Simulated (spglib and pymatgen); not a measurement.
Er2AlSi2 in Immm

Space group Immm (No. 71); a = 4.0524 Å, b = 5.6200 Å, c = 8.6036 Å, α = β = γ = 90.00°

| atom | site | symmetry | x | y | z |
|---|---|---|---|---|---|
| Er | 4j | mm2 | 0.0000 | 0.5000 | 0.2107 |
| Al | 2a | mmm | 0.0000 | 0.0000 | 0.0000 |
| Si | 4h | m2m | 0.0000 | 0.2105 | 0.5000 |

How many optical modes are there at Γ, of which symmetry, and which show in IR and Raman spectra?

Point group mmm, 5 atoms in the primitive cell, 15 modes. Γ = 2Ag + B1g + B2g + 2B3g + 3B1u + 3B2u + 3B3u. Acoustic: B1u + B2u + B3u. IR active: 2B1u + 2B2u + 2B3u. Raman active: 2Ag + B1g + B2g + 2B3g. Silent: none. (Labels as in phonopy's character tables, standard setting.)

Coordinates from mp-10529 of the Materials Project (computed, not measured). (spglib and pymatgen; tolerance 0.01 Å.)
